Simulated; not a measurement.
Relaxations of different proposals for one formula. TiF(CH3)3. Multiplicity 1 throughout.

Level of theory: B3LYP (VWN5)/def2-TZVP, restricted.

```json
[
 {"": "A", "start": "trigonal monopyramidal, C at the apex", "first stationary point": "minimum", "final structure": "same bonds, tetrahedral", "point group": "C3", "ΔE (kcal/mol)": "0.0"},
 {"": "B", "start": "tetrahedral", "first stationary point": "first-order saddle (Cs; tetrahedral; against the end: another conformation, F–Ti–C–H torsions 0/59/61/120° against 49/50/70/71°)", "final structure": "same bonds, tetrahedral", "point group": "C3", "ΔE (kcal/mol)": "0.0"},
 {"": "C", "start": "seesaw, trans C/F", "first stationary point": "minimum", "final structure": "same bonds, tetrahedral", "point group": "C3", "ΔE (kcal/mol)": "0.0"},
 {"": "D", "start": "square pyramidal with the centre at the apex", "first stationary point": "minimum", "final structure": "same bonds, tetrahedral", "point group": "C3", "ΔE (kcal/mol)": "0.0"},
 {"": "E", "start": "square pyramidal with the centre at the apex", "first stationary point": "minimum", "final structure": "same bonds, tetrahedral", "point group": "C3", "ΔE (kcal/mol)": "0.0"},
 {"": "F", "start": "square planar, trans C/C, C/F", "first stationary point": "minimum", "final structure": "same bonds, tetrahedral", "point group": "C3", "ΔE (kcal/mol)": "0.0"},
 {"": "G", "start": "square planar, trans C/C, C/F", "first stationary point": "minimum", "final structure": "same bonds, tetrahedral", "point group": "C3", "ΔE (kcal/mol)": "0.0"}
]
```

A symmetric start tends to keep its symmetry and may stop on a saddle point; such points were followed down their imaginary modes. ΔE is the electronic energy of the final structure above the lowest one found. Bonds are judged by distance (1.2 times the sum of covalent radii, 1.32 for bridging hydrogen, 1.5 where pieces are held stiffly; atoms across a flat four-ring of two O, N, S or halogen bridges, and doubly bridged s-block atoms, are not joined). An optimiser finds the nearest stationary point, so a lower structure may exist.
